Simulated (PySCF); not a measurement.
Gas-phase reaction: ZrCl₂(OH)₂ ⇌ ZrO₂ + Cl₂ + 2 H

Method: PySCF energies (xtb for GFN2) plus ideal-gas RRHO corrections (1 bar). S°(298 K) at PBE0/def2-TZVP differs from the NASA 1993 table for ZrO₂ (-6 J/mol/K); whether the harmonic model or the table's entry is off was not settled. † marks an energy on the PBE0/def2-TZVP geometry and frequencies; other levels use their own. CCSD(T) freezes the core. Open shells (unrestricted): H (multiplicity 2); the rest are closed-shell singlets. GFN2 has no spin-polarisation term. Zr: scalar-relativistic def2 core potential, no spin-orbit coupling. ZrCl₂(OH)₂: computed as isolated molecules; such fragments, hydroxides, amides, oligomers or adducts are transient or little studied in the gas. CCSD(T) isn't extrapolated to the basis-set limit; its ΔH°(298 K) is 1310.7 kJ in def2-SVP and 1296.9 kJ in def2-TZVPP. The harmonic model lacks anharmonicity and excited electronic states, which grow with temperature; levels with a mode under 35 cm⁻¹ are left out. Soft modes under 120 cm⁻¹ make the harmonic entropy rough for ZrCl₂(OH)₂. Warning, large T1 diagnostic: ZrO₂ (CCSD(T)/def2-SVP†).

| level | ΔE electronic, kJ | ΔH°(298 K), kJ | ΔS°(298 K), J/K | ΔG°(1000 K), kJ |
|---|---|---|---|---|
| CCSD(T)/def2-SVP† | 1359 | 1311 | 328 | 985 |
| GFN2-xTB | 1570 | 1526 | 308 | 1220 |
| PBE0/def2-SVP† | 1366 | 1318 | 328 | 992 |
| LDA/def2-TZVP† | 1364 | 1316 | 328 | 990 |
| ωB97X-V/def2-TZVP† | 1354 | 1305 | 328 | 979 |
ΔH° is lowest at ωB97X-V/def2-TZVP† and highest at GFN2-xTB. No reference value is set beside these.
